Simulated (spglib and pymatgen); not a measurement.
Total pair distribution g(r) of the ideal crystal, all pairs weighted alike, broadened by a Gaussian of σ = 0.08 Å:

```json
[
 {"r (Å)": "3.1", "g(r)": "0.00"},
 {"r (Å)": "3.2", "g(r)": "0.01"},
 {"r (Å)": "3.3", "g(r)": "0.65"},
 {"r (Å)": "3.4", "g(r)": "6.05"},
 {"r (Å)": "3.5", "g(r)": "11.73"},
 {"r (Å)": "3.6", "g(r)": "4.78"},
 {"r (Å)": "3.7", "g(r)": "0.41"},
 {"r (Å)": "3.8", "g(r)": "0.01"},
 {"r (Å)": "3.9", "g(r)": "0.00"},
 {"r (Å)": "4.0", "g(r)": "0.00"},
 {"r (Å)": "4.1", "g(r)": "0.00"},
 {"r (Å)": "4.2", "g(r)": "0.00"},
 {"r (Å)": "4.3", "g(r)": "0.00"},
 {"r (Å)": "4.4", "g(r)": "0.00"},
 {"r (Å)": "4.5", "g(r)": "0.00"},
 {"r (Å)": "4.6", "g(r)": "0.00"},
 {"r (Å)": "4.7", "g(r)": "0.03"},
 {"r (Å)": "4.8", "g(r)": "0.62"},
 {"r (Å)": "4.9", "g(r)": "2.57"},
 {"r (Å)": "5.0", "g(r)": "2.26"},
 {"r (Å)": "5.1", "g(r)": "0.42"},
 {"r (Å)": "5.2", "g(r)": "0.02"},
 {"r (Å)": "5.3", "g(r)": "0.00"},
 {"r (Å)": "5.4", "g(r)": "0.00"},
 {"r (Å)": "5.5", "g(r)": "0.00"},
 {"r (Å)": "5.6", "g(r)": "0.00"},
 {"r (Å)": "5.7", "g(r)": "0.00"},
 {"r (Å)": "5.8", "g(r)": "0.05"},
 {"r (Å)": "5.9", "g(r)": "1.25"},
 {"r (Å)": "6.0", "g(r)": "6.29"}
]
```

Question: Which structure gives this pair distribution?
A. La3Tl, I4/mmm (No. 139), a = b = 4.9799 Å, c = 10.5096 Å, α = β = γ = 90.00°
B. Mg3Tl, Pm-3m (No. 221), a = b = c = 4.4731 Å, α = β = γ = 90.00°
C. SrTl3, Pm-3m (No. 221), a = b = c = 4.9442 Å, α = β = γ = 90.00°
D. TlIn3, I4/mmm (No. 139), a = b = 4.8522 Å, c = 9.3022 Å, α = β = γ = 90.00°

Answer: C, SrTl3, Pm-3m (No. 221), a = b = c = 4.9442 Å, α = β = γ = 90.00°

Other candidates: La3Tl, DFT-relaxed, Materials Project mp-1185103; TlIn3, DFT-relaxed, Materials Project mp-1187742; Mg3Tl, DFT-relaxed, Materials Project mp-1185786.

Structure: Materials Project mp-1206636, relaxed with DFT. By spglib and pymatgen, symprec 0.01 Å.
